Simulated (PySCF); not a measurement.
Gas-phase reaction: SeF₄ + 2 H = H₂Se + 2 F₂

Method: PySCF energies plus ideal-gas RRHO corrections (1 bar). † marks an energy on the PBE0/def2-TZVP geometry and frequencies; other levels use their own. CCSD(T) freezes the core. 6-31G* has spherical d functions here. Open shells (unrestricted): H (multiplicity 2); the rest are closed-shell singlets. Se: all electrons, no relativistic terms. CCSD(T) isn't extrapolated to the basis-set limit; its ΔH°(298 K) is 262.7 kJ in def2-SVP and 344.8 kJ in def2-TZVPP. The harmonic model lacks anharmonicity and excited electronic states, which grow with temperature; levels with a mode under 35 cm⁻¹ are left out.

| level | ΔE electronic, kJ | ΔH°(298 K), kJ | ΔS°(298 K), J/K | ΔG°(1800 K), kJ |
|---|---|---|---|---|
| BLYP/def2-TZVP† | 326 | 348 | 81 | 256 |
| CCSD(T)/def2-SVP† | 241 | 263 | 81 | 171 |
| HF/6-31G* | 373 | 396 | 85 | 296 |
| PBE/def2-SVP | 322 | 342 | 77 | 259 |
| PBE/def2-TZVP† | 364 | 386 | 81 | 294 |
| PBE0/def2-QZVP† | 383 | 405 | 81 | 313 |
| PBE0/def2-SVP† | 311 | 333 | 81 | 241 |
| PBE0/def2-TZVP | 369 | 390 | 81 | 299 |
| r2SCAN/def2-TZVP† | 384 | 406 | 81 | 314 |
| ωB97M-V/def2-TZVP† | 360 | 382 | 81 | 290 |
ΔH° is lowest at CCSD(T)/def2-SVP† and highest at r2SCAN/def2-TZVP†. No reference value is set beside these.
